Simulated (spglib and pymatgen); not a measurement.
Film: PmCl2, P4₂/mnm (No. 136), a = b = 7.0801 Å, c = 3.5166 Å, α = β = γ = 90.00°.

Substrate: Pt, Fm-3m (No. 225), a = b = c = 3.9432 Å, α = β = γ = 90.00°; face (110).

Find a small coincidence cell for low-index faces of PmCl2 on Pt (110), and its misfit.

One answer among several that fit: lattice matching after Zur and McGill, cells up to 250 Å², about 3 % in length and 1 % in angle, strain as put on the film; geometry alone, chemistry at the interface ignored.

```tsv
film face	film meshes	substrate meshes	area (Å²)	side 1 (Å)	side 2 (Å)	angle (°)	strain 1 (%)	strain 2 (%)
(001)	none	–	–	–	–	–	–	–
(100)	4	9	98.9	6.83	14.49	90.0	-2.9	+2.3
(110)	6	19	208.9	12.15	17.19	90.0	-0.7	-0.5
(101)	2	10	109.9	7.89	13.94	90.0	-0.2	-1.5
```

Pt: Structure: Materials Project mp-126, relaxed with DFT.

Structure: Materials Project mp-863657, relaxed with DFT. By spglib and pymatgen, symprec 0.01 Å.
